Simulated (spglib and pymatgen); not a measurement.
CoAs in Pnma

Space group Pnma (No. 62); a = 5.219 Å, b = 3.456 Å, c = 5.853 Å, α = 90.00°, β = 90.00°, γ = 90.00°

```tsv
atom	site	symmetry	x	y	z
Co	4c	.m.	0.0013	0.7500	0.2047
As	4c	.m.	0.2032	0.2500	0.4140
```

In the conventional cell, repeated periodically, the Co atom at (0.0013, 0.7500, 0.2047) of the first cell is removed; no atom relaxes.

Task: What space group results, and how do the sites split?

Result: Monoclinic, point group m (order 2, from 8), Pearson symbol mP7. Sites in one of the equivalent settings:

Space group Pm (No. 6); a = 5.2190 Å, b = 3.4563 Å, c = 5.8527 Å, α = 90.00°, β = 90.00°, γ = 90.00°

```csv
atom,site,symmetry,x,y,z
Co,1b,m,0.5013,0.5000,0.2953
Co,1a,m,0.4987,0.0000,0.7047
Co,1a,m,0.9987,0.0000,0.7953
As,1b,m,0.7968,0.5000,0.5860
As,1a,m,0.2032,0.0000,0.4140
As,1a,m,0.7032,0.0000,0.0860
As,1b,m,0.2969,0.5000,0.9140
```

Structure: Materials Project mp-583, relaxed with DFT. (spglib and pymatgen; tolerance 0.01 Å.)
